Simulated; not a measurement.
**CaHSCl: complex band structure**

Aim: relax a made-up compound, CaHSCl, and see how good a tunnel barrier it would be. It is built by putting S for O in the CaHClO structure of space group P6_3mc, with the volume rescaled by atomic radii. The parent structure comes from the Materials Project.

Calculated with an electronic-structure code; r2SCAN DFT, plane waves, PAW files, in the first sound run; inputs show where later runs differ.

This is a report of a sequence of runs, with most program output left out.

The structure was built from a prototype and need not be the compound's stable phase.

## (1) Set-up

The structure is hexagonal, space group P6_3mc (No. 186). Conventional cell: a = 4.067 Å, b = 4.067 Å, c = 10.310 Å, α = 90.00°, β = 90.00°, γ = 120.00°. Nearest to Ca lie 3 S at 2.45 Å and 3 H at 2.91 Å and 4 Cl at 3.01 to 3.26 Å. Nearest to H lie 1 S at 1.02 Å. Nearest to Cl lie 3 H at 2.81 Å and 4 Ca at 3.01 to 3.26 Å. Nearest to S lie 1 H at 1.02 Å and 3 Ca at 2.45 Å. It derives from CaHClO. S for O in the CaHClO structure of space group P6_3mc. Farther neighbours and most contacts between anions are not listed.

## (2) Cell and atoms at rest

The substituted atoms don't fit the parent's cell, so cell and atoms relax together. A small smearing keeps the run stable in case the gap closes on the way.

The input, input.yaml:

```yaml
crystal:
  lattice:
    - [4.0673026101, 0.0, 0.0]
    - [-2.033651305, 3.5223873852, 0.0]
    - [0.0, 0.0, 10.3103924497]
  atoms:
    - { symbol: Ca, position: [0.3333333333, 0.6666666667, 7.235e-05] }
    - { symbol: Ca, position: [0.6666666667, 0.3333333333, 0.50007235] }
    - { symbol: H, position: [0.0, 0.0, 0.16693797] }
    - { symbol: H, position: [0.0, 0.0, 0.66693797] }
    - { symbol: Cl, position: [0.3333333333, 0.6666666667, 0.316666] }
    - { symbol: Cl, position: [0.6666666667, 0.3333333333, 0.816666] }
    - { symbol: S, position: [0.0, 0.0, 0.06812268] }
    - { symbol: S, position: [0.0, 0.0, 0.56812268] }
kpoints:
  mp_grid: { grid: [6, 6, 2] }
scf:
  occupations: { method: gaussian, width: 0.03 }
hamiltonian:
  xc: r2scan
output:
  forces: true
  stress: true
relax:
  f_tol: 0.02
  max_steps: 60
  cell: {}
```

Command:

```console
$ dft run input.yaml --threads 2 --pin off --max-ram 4096MiB --backend cpu --events-out ev --progress --plain --runs-dir out
```

It took 56 s on 2 threads of Arm Neoverse V2, shared host; peak memory 0.76 GiB; 1.8 min of CPU time.

The steps of the relaxation:

| step | energy less that of the first step (eV) | largest force component (eV/Å) | pressure (GPa) | volume (Å³) |
| --- | --- | --- | --- | --- |
| 1 | 0.0000 | 20.8344 | 27.64 | 147.71 |
| 2 | -5.7402 | 6.5205 | 9.01 | 163.40 |
| 3 | -6.9642 | 2.2784 | 2.43 | 175.00 |
| 4 | -7.1964 | 0.4686 | 0.94 | 179.42 |
| 5 | -7.2689 | 0.1677 | 0.10 | 186.02 |
| 6 | -7.2816 | 0.0857 | -0.28 | 187.23 |
| 7 | -7.2888 | 0.2098 | -0.10 | 189.62 |
| 8 | -7.2905 | 0.1138 | 0.04 | 190.56 |
| 9 | -7.2909 | 0.0012 | 0.01 | 190.66 |
| 10* | -7.3002 | 0.0062 | 0.02 | 190.66 |

Relaxation steps marked * repeat the geometry before them on a plane-wave basis chosen anew for their cell, so energy and pressure can jump there.

The run keeps the 12 symmetry operations that it works with, so distortions that break them were not tested.

| cell as run | before | after | change |
| --- | --- | --- | --- |
| a (Å) | 4.067 | 4.241 | +4.3 % |
| b (Å) | 4.067 | 4.241 | +4.3 % |
| c (Å) | 10.310 | 12.242 | +18.7 % |
| volume (Å³/atom) | 18.46 | 23.83 | +29.1 % |

The atoms that moved most (Å, as changes of fractional coordinates times the final cell):

```csv
atom,dx,dy,dz,length
Ca2,0.000,0.000,-0.478,0.478
Ca1,0.000,0.000,-0.478,0.478
Cl5,0.000,0.000,0.340,0.340
Cl6,0.000,0.000,0.340,0.340
H3,0.000,0.000,0.133,0.133
H4,0.000,0.000,0.133,0.133
```

Numbers from this step:

```yaml
free_energy: -7667.1794 eV
fermi_energy: 3.900 eV
pressure: 0.01818 GPa
```

The largest force component on a free atom ends at 0.0062 eV/Å.

## (3) The bulk crystal and its band edges

The energy window and the wavevectors of the next steps follow from the band edges, so these are searched first, off the mesh as well.

The input, input.yaml:

```yaml
crystal:
  lattice:
    - [4.2407612807, 0.0, 0.0]
    - [-2.1203806403, 3.6726070005, 0.0]
    - [0.0, 0.0, 12.2416247275]
  atoms:
    - { symbol: Ca, position: [0.3333333333, 0.6666666667, -0.0389522709] }
    - { symbol: Ca, position: [0.6666666667, 0.3333333333, 0.4610477291] }
    - { symbol: H, position: [0.0, 0.0, 0.1777961284] }
    - { symbol: H, position: [0.0, 0.0, 0.6777961284] }
    - { symbol: Cl, position: [0.3333333333, 0.6666666667, 0.3444648865] }
    - { symbol: Cl, position: [0.6666666667, 0.3333333333, 0.8444648865] }
    - { symbol: S, position: [0.0, 0.0, 0.068490256] }
    - { symbol: S, position: [0.0, 0.0, 0.568490256] }
kpoints:
  mp_grid: { grid: [6, 6, 4] }
  band_path: { path: [VBM, CBM], npoints: 30 }
scf:
  occupations: { method: fixed }
hamiltonian:
  xc: r2scan
output:
  eigenvalues: true
  write_potential: true
  write_density: true
  volumetric_format: npy
  elf: true
```

Elapsed: 47 s, on 2 threads; peak memory 0.73 GiB.

This step gave:

```yaml
fermi_energy: 1.584 eV
gap_on_the_k_mesh: 4.633 eV
gap_on_path: 4.633 eV, by band count; negative where bands overlap
direct_gap_on_path: 4.637 eV
edge_places_on_path: 0, 0.8554 1/A along the path
```

The electronic bands at the labelled points (eV, zero at the Fermi level (highest filled level under fixed occupations); v1 is the highest filled band, c1 the lowest empty one):

```
  point     v4     v3     v2     v1    c1    c2    c3    c4
    VBM  -0.05  -0.05   0.00   0.00  4.64  5.26  5.45  5.88
halfway  -0.65  -0.44  -0.21  -0.15  4.83  5.16  5.70  6.23
    CBM  -1.02  -0.71  -0.31  -0.30  4.63  4.87  6.34  6.42
```

Electrostatic potential energy in the ac plane at fractional y = 0.000, with atoms of H and S within 0.2 Å of it. With pseudopotentials it is smooth inside the atoms' cores, unlike the true potential.

Ten even steps from '0' (-33 eV) to '9' (8 eV), each cell a mean:
```
88998888889988
99998888889999
99999988899999
99999999999999
99999999999999
99999999999999
78999999999998
04899999999972
25799999999864
00379999999610
10279999998600
23689888899852
88998888889988
99998888889999
99999988899999
99999999999999
99999999999999
99999999999999
78999999999998
04899999999972
25799999999864
00379999999610
10279999998600
23689888899852
```
Columns run along a (4.2 Å; values clipped at the 3rd and 97th percentile), rows up along c (12.2 Å). Atoms in or near the plane, at fractional coordinates: H at (0.00, 0.18), H at (0.00, 0.68), S at (0.00, 0.07), S at (0.00, 0.57).

ELF in the ac plane at fractional y = 0.000, with atoms of H and S within 0.2 Å of it. It is the smooth field of the valence electrons, not physical close to the nuclei.

Ten even steps from '0' (0.05 × 1e-1) to '9' (9.96 × 1e-1), each cell a mean:
```
55420000001355
10000000000001
00012344432000
00025677764100
00014667653000
11000244320001
98410000000168
99841000002599
98754100024689
24787410267863
14898400168973
67885100026887
55420000001355
10000000000001
00012344432000
00025677764100
00014667653000
11000244320001
98410000000168
99841000002599
98754100024689
24787410267863
14898400168973
67885100026887
```
Columns run along a (4.2 Å), rows up along c (12.2 Å). Atoms in or near the plane, at fractional coordinates: H at (0.00, 0.18), H at (0.00, 0.68), S at (0.00, 0.07), S at (0.00, 0.57).

Valence density in the ac plane at fractional y = 0.000, with atoms of H and S within 0.2 Å of it. It is the smooth field of the valence electrons, not physical close to the nuclei.

Ten even steps from '0' (0.0 e/Å³) to '9' (1.4 e/Å³), each cell a mean:
```
11100000000011
00000000000000
00000011100000
00000111100000
00000001000000
00000000000000
11000000000001
95100000000026
97310000000248
56631000001466
26741000002575
55421000001355
11100000000011
00000000000000
00000011100000
00000111100000
00000001000000
00000000000000
11000000000001
95100000000026
97310000000248
56631000001466
26741000002575
55421000001355
```
Columns run along a (4.2 Å), rows up along c (12.2 Å). Atoms in or near the plane, at fractional coordinates: H at (0.00, 0.18), H at (0.00, 0.68), S at (0.00, 0.07), S at (0.00, 0.57).

The searched edges give 4.63 eV, as on the mesh.

## (4) Complex bands, plane (100), k-mesh 6×2×6

This step: r2SCAN DFT, plane waves, PAW files; complex bands by layer matching along the plane's normal.

The same crystal is laid in a cell whose first two vectors span the (100) plane (indices of the standard conventional cell, whose axes can be ordered otherwise than in the bulk input). At fixed energy and wavevector in the plane the solver finds all kz, real and complex. A few wavevectors are listed, (0, 0) and (-0.5, 0) in units of the plane's reciprocal vectors; the slowest state needn't be among them.

The input, input.yaml:

```yaml
crystal:
  lattice:
    - [4.240761281, 0.0, 0.0]
    - [0.0, 12.241624728, 0.0]
    - [2.12038064, 0.0, 3.672607]
  atoms:
    - { symbol: Ca, position: [0.3333333333, 0.9610477291, 0.3333333333] }
    - { symbol: Ca, position: [0.6666666667, 0.4610477291, 0.6666666667] }
    - { symbol: H, position: [0.0, 0.1777961284, 0.0] }
    - { symbol: H, position: [0.0, 0.6777961284, 0.0] }
    - { symbol: Cl, position: [0.3333333333, 0.3444648865, 0.3333333333] }
    - { symbol: Cl, position: [0.6666666667, 0.8444648865, 0.6666666667] }
    - { symbol: S, position: [0.0, 0.068490256, 0.0] }
    - { symbol: S, position: [0.0, 0.568490256, 0.0] }
kpoints:
  mp_grid: { grid: [6, 2, 6] }
scf:
  occupations: { method: fixed }
hamiltonian:
  xc: r2scan
output:
  eigenvalues: true
  transmission:
    leads: [[0, 0]]
    kpoints: [[0.0, 0.0], [-0.5, 0.0]]
    e_range: [-1.0, 5.63]
    de: 0.11
```

It took 6.7 min on 2 threads; peak memory 2.5 GiB.

This step gave:

```
level to which the leads are filled                       : 2.316 eV from the Fermi level
decay constant at the filling level, zone centre          : 0.3664 Å⁻¹
decay constant at the filling level, slowest listed point : 0.3664 Å⁻¹
```

K parallel (0, 0); values up to 1.5 1/Å, a degenerate pair printed once or twice; energies at which all values exceed this have no row. The Im kz of the slowest decaying states by energy, zero at the highest filled level on the SCF mesh:

```
energy (eV)  decay 1 (Å⁻¹)  decay 2 (Å⁻¹)  decay 3 (Å⁻¹)  decay 4 (Å⁻¹)
     -1.000          0.315          0.393          0.413          0.790
     -0.450          0.421          0.467          0.522          0.800
     -0.010          0.107          0.178          0.551          0.578
      0.540          0.259          0.324          0.520          0.617
      0.980          0.316          0.384          0.599          0.639
      1.530          0.352          0.425          0.641          0.646
      1.970          0.364          0.443          0.640          0.654
      2.520          0.365          0.453          0.621          0.651
      2.960          0.354          0.451          0.597          0.638
      3.510          0.324          0.438          0.553          0.589
      3.950          0.282          0.415          0.497          0.504
      4.500          0.160          0.239          0.360          0.414
      5.050          0.228          0.238          0.279          0.423
      5.490          0.117          0.193          0.247          0.308
```

K parallel (-0.5, 0); values up to 1.5 1/Å, a degenerate pair printed once or twice; energies at which all values exceed this have no row. Im kz of the slowest decaying states against energy, zero at the highest filled level on the SCF mesh:

| energy (eV) | decay 1 (Å⁻¹) | decay 2 (Å⁻¹) | decay 3 (Å⁻¹) | decay 4 (Å⁻¹) |
| --- | --- | --- | --- | --- |
| -1.000 | 0.372 | 0.446 | 0.616 | 0.706 |
| -0.450 | 0.555 | 0.651 | 0.697 | 1.23 |
| -0.010 | 0.304 | 0.693 | 0.719 | 1.21 |
| 0.540 | 0.423 | 0.731 | 0.741 | 0.741 |
| 0.980 | 0.454 | 0.471 | 0.729 | 0.754 |
| 1.530 | 0.470 | 0.498 | 0.735 | 0.746 |
| 1.970 | 0.469 | 0.505 | 0.734 | 0.766 |
| 2.520 | 0.452 | 0.498 | 0.718 | 0.753 |
| 2.960 | 0.427 | 0.481 | 0.689 | 0.712 |
| 3.510 | 0.376 | 0.442 | 0.648 | 0.695 |
| 3.950 | 0.311 | 0.387 | 0.611 | 0.672 |
| 4.500 | 0.150 | 0.265 | 0.561 | 0.621 |
| 5.050 | 0.504 | 0.536 | 0.575 | 0.603 |
| 5.490 | 0.0965 | 0.108 | 0.427 | 0.450 |

At the listed wavevectors the last open channel is at -0.01 eV and the next at +4.72 eV on the grid. At +2.30 eV, the grid energy nearest the filling level (the middle of the gap on the SCF mesh), the slowest state at the listed wavevectors decays with κ = 0.366 Å⁻¹, its amplitude falling by e over 2.7 Å. Through 1 nm of this crystal that state's transmission falls by exp(−2 × 0.366 Å⁻¹ × 10 Å) = 6.6e-4.

## (5) Decay over the two-dimensional zone

The listed points could miss the slowest state, so one energy near mid-gap is solved on a mesh of 8×4.

Changes to input.yaml since step 4:

```diff
@@ -22,6 +22,2 @@
   eigenvalues: true
-  transmission:
-    leads: [[0, 0]]
-    kpoints: [[0.0, 0.0], [-0.5, 0.0]]
-    e_range: [-1.0, 5.63]
-    de: 0.11
+  transmission: { leads: [[0, 0]], kmesh: [8, 4], e_range: [2.32, 2.33], de: 0.05 }
```

It took 3.5 min on 2 threads; peak memory 2.3 GiB; 6.9 min of CPU time.

Numbers from this step:

```
least decay constant on the mesh : 0.3663 Å⁻¹
```

Slowest decay constant (1/Å; 0 where a channel is open) over k1 and k2. At 2.3200 eV from the Fermi level.

Ten even steps from '_' (0.366) to '@' (0.498):
```
##%%@@@@..@@@@%%
##%%@@%%__%%@@%%
##%%@@@@..@@@@%%
%%@@@@@@--@@@@@@
```
Columns: k1 (b1) from -0.5 to 0.375; rows upwards: k2 (b2) from -0.5 to 0.25.

The least value on the mesh is 0.366 Å⁻¹ at +2.32 eV. At that energy the listed points give about 0.366 Å⁻¹ by interpolation, so the mesh holds no clearly slower state.

## (6) Decaying states in the gap, plane (001), k-mesh 6×6×2

The same for the (001) plane, at (0, 0), (-0.5, 0) and (0.5, 0) (two of them one point), to see how the decay depends on direction.

The input, input.yaml:

```yaml
crystal:
  lattice:
    - [4.240761281, 0.0, 0.0]
    - [2.12038064, 3.672607, 0.0]
    - [0.0, 0.0, 12.241624728]
  atoms:
    - { symbol: Ca, position: [0.6666666667, 0.6666666667, 0.9610477291] }
    - { symbol: Ca, position: [0.3333333333, 0.3333333333, 0.4610477291] }
    - { symbol: H, position: [0.0, 0.0, 0.1777961284] }
    - { symbol: H, position: [0.0, 0.0, 0.6777961284] }
    - { symbol: Cl, position: [0.6666666667, 0.6666666667, 0.3444648865] }
    - { symbol: Cl, position: [0.3333333333, 0.3333333333, 0.8444648865] }
    - { symbol: S, position: [0.0, 0.0, 0.068490256] }
    - { symbol: S, position: [0.0, 0.0, 0.568490256] }
kpoints:
  mp_grid: { grid: [6, 6, 2] }
scf:
  occupations: { method: fixed }
hamiltonian:
  xc: r2scan
output:
  eigenvalues: true
  transmission:
    leads: [[0, 0]]
    kpoints: [[0.0, 0.0], [-0.5, 0.0], [0.5, 0.0]]
    e_range: [-1.0, 5.63]
    de: 0.13
```

Elapsed: 37 s, on 2 threads; peak memory 0.96 GiB; 73 s of CPU time.

Numbers from this step:

* decay constant at the filling level, zone centre: 0.4151 Å⁻¹
* decay constant at the filling level, slowest listed point: 0.4151 Å⁻¹

[end of part 1 of 2]

[Logs are printed without paths, hosts, clocks, repeated set-up lines and the standing remarks that a program may print on its own settings, such as how far it seeks lower states.]

[Hosts, paths, dates, database ids (printed as entryN), source tags and the programs' standing remarks are cut or masked in the printed files.]
